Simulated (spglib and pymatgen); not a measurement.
**SmGaPd in Pnma**

Space group Pnma (No. 62); a = 7.1146 Å, b = 4.5274 Å, c = 7.5759 Å, α = β = γ = 90.00°

```json
[
 {"atom": "Sm", "site": "4c", "symmetry": ".m.", "x": "0.0198", "y": "0.2500", "z": "0.6983"},
 {"atom": "Ga", "site": "4c", "symmetry": ".m.", "x": "0.1758", "y": "0.2500", "z": "0.0789"},
 {"atom": "Pd", "site": "4c", "symmetry": ".m.", "x": "0.2895", "y": "0.2500", "z": "0.4073"}
]
```

How many optical modes are there at Γ, of which symmetry, and which show in IR and Raman spectra?

Point group mmm, 12 atoms in the primitive cell, 36 modes. Γ = 6Ag + 3B1g + 6B2g + 3B3g + 3Au + 6B1u + 3B2u + 6B3u. Acoustic: B1u + B2u + B3u. IR active: 5B1u + 2B2u + 5B3u. Raman active: 6Ag + 3B1g + 6B2g + 3B3g. Silent: 3Au. (Labels as in phonopy's character tables, standard setting.)

The structure is the DFT-relaxed one (GGA, GGA+U or r2SCAN) of Materials Project entry mp-1102601. (spglib and pymatgen; tolerance 0.01 Å.)
